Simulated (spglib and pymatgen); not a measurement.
**MnBr$_{2}$ structure problem**

```
CELL_PARAMETERS angstrom
      1.93725     1.11847     6.60320
     -1.93725     1.11847     6.60320
      0.00000    -2.23694     6.60320
ATOMIC_POSITIONS crystal
  Mn 0.00000 0.00000 0.00000
  Br 0.74261 0.74261 0.74261
  Br 0.25739 0.25739 0.25739
```

Question: Give the reciprocal lattice vectors (with 2π) and the volume of the Brillouin zone.

Answer: rows in 1/Å:
```
 1.6217   0.9363   0.3172
-1.6217   0.9363   0.3172
 0.0000  -1.8726   0.3172
```

Zone volume 2.890 Å⁻³.

Question: Reduce the Γ-centred 10×10×10 Monkhorst–Pack mesh by symmetry and time reversal: how many points are left?

Answer: 116 of 1000.

Structure: Materials Project mp-569843, relaxed with DFT. (spglib and pymatgen; tolerance 0.01 Å.)
